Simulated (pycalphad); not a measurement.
CALPHAD calculation (pycalphad, COST 507 light-alloy database (1999)), 1 atm. These are 1990s assessments: newer ones move some temperatures and phases.

Question: How does the equilibrium phase assembly of Sn-26.32Zn (at.%) change on cooling from 900 K to 300 K?

Answer: 
```json
[
 {"T (K)": "534.6", "phases above": "liquid", "phases below": "hcp (Zn) + liquid"},
 {"T (K)": "471.7", "phases above": "hcp (Zn) + liquid", "phases below": "bct (Sn) + hcp (Zn)"}
]
```
Changes were sought between steps of 20 K, so a narrower field can be missed.
